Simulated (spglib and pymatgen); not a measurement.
Yb$_{4}$As$_{2}$O: one structure

A powder of Yb4As2O is tetragonal.

Simulated powder pattern, Cu Kα1, λ = 1.54056 Å (kinematic, ideal powder, no thermal factors, no anomalous dispersion; the 18 strongest lines at most, above 1 %, up to 2θ = 90°):

```tsv
2θ (°)	I/Imax (%)
11.55	20
26.33	19
30.31	100
35.14	36
35.39	17
36.62	86
39.90	63
48.44	8.3
54.20	42
54.38	10
55.97	11
57.70	22
66.56	22
67.83	12
69.38	20
70.31	26
72.61	7.3
84.61	7.2
```

Problem. What lattice and cell parameters give these lines?

Solution. Centring I, a = b = 4.516 Å, c = 15.310 Å, α = β = γ = 90.00°. Lines: 11.55° (002), 26.33° (103), 30.31° (112), 35.14° (006), 35.39° (105), 36.62° (114), 39.90° (200), 48.44° (213), 54.20° (206), 54.38° (215), 55.97° (118), 57.70° (220), 66.56° (312), 67.83° (1 1 10), 69.38° (226), 70.31° (314), 72.61° (219), 84.61° (318). The structure behind the pattern has space group I4/mmm (No. 139); the lines alone need not fix it.

Structure: Materials Project mp-9799, relaxed with DFT. By spglib and pymatgen, symprec 0.01 Å.
